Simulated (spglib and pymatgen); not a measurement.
```cif
data_Mn4O12Yb4
_chemical_formula_sum 'Yb4 Mn4 O12'
_space_group_name_H-M_alt 'Pnma'
_space_group_IT_number 62
_space_group_name_Hall '-P 2ac 2n'
_cell_length_a 5.36996
_cell_length_b 7.46958
_cell_length_c 5.24392
_cell_angle_alpha 90.000
_cell_angle_beta 90.000
_cell_angle_gamma 90.000
loop_
_space_group_symop_operation_xyz
  'x, y, z'
  '-x, -y, -z'
  '-x+1/2, -y, z+1/2'
  'x+1/2, y, -z+1/2'
  'x+1/2, -y+1/2, -z+1/2'
  '-x+1/2, y+1/2, z+1/2'
  '-x, y+1/2, -z'
  'x, -y+1/2, z'
loop_
_atom_site_label
_atom_site_type_symbol
_atom_site_symmetry_multiplicity
_atom_site_Wyckoff_symbol
_atom_site_fract_x
_atom_site_fract_y
_atom_site_fract_z
_atom_site_occupancy
Yb1 Yb 4 c 0.05455 0.25000 0.98709 1
Mn1 Mn 4 b 0.00000 0.00000 0.50000 1
O1 O 8 d 0.20491 0.54343 0.20263 1
O2 O 4 c 0.48007 0.25000 0.08412 1
```

Q: How many optical modes are there at Γ, of which symmetry, and which show in IR and Raman spectra?

A: Point group mmm, 20 atoms in the primitive cell, 60 modes. Γ = 7Ag + 5B1g + 7B2g + 5B3g + 8Au + 10B1u + 8B2u + 10B3u. Acoustic: B1u + B2u + B3u. IR active: 9B1u + 7B2u + 9B3u. Raman active: 7Ag + 5B1g + 7B2g + 5B3g. Silent: 8Au. (Labels as in phonopy's character tables, standard setting.)

The structure is the DFT-relaxed one (GGA, GGA+U or r2SCAN) of Materials Project entry mp-22518. By spglib and pymatgen, symprec 0.01 Å.
